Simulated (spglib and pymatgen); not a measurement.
# TlCrO3 in Pnma

Space group Pnma (No. 62); a = 5.522 Å, b = 7.819 Å, c = 5.417 Å, α = β = γ = 90.00°

```tsv
atom	site	symmetry	x	y	z
Cr	4b	-1	0.0000	0.0000	0.5000
Tl	4c	.m.	0.0460	0.2500	0.9856
O	4c	.m.	0.4486	0.2500	0.1060
O	8d	1	0.1991	0.5579	0.1965
```

The cell is strained by +3 % along [010]; perpendicular directions and fractional coordinates are kept.

What space group results, and how do the sites split?

Orthorhombic, point group mmm (order 8, from 8), Pearson symbol oP20. (No energy is implied.) Sites in one of the equivalent settings:

Space group Pnma (No. 62); a = 5.5218 Å, b = 8.0537 Å, c = 5.4168 Å, α = β = γ = 90.00°

| atom | site | symmetry | x | y | z |
|---|---|---|---|---|---|
| Cr | 4b | -1 | 0.0000 | 0.0000 | 0.5000 |
| Tl | 4c | .m. | 0.0460 | 0.2500 | 0.9856 |
| O | 4c | .m. | 0.4486 | 0.2500 | 0.1060 |
| O | 8d | 1 | 0.1991 | 0.5579 | 0.1965 |

The structure is the DFT-relaxed one (GGA, GGA+U or r2SCAN) of Materials Project entry mp-1105306. (spglib and pymatgen; tolerance 0.01 Å.)
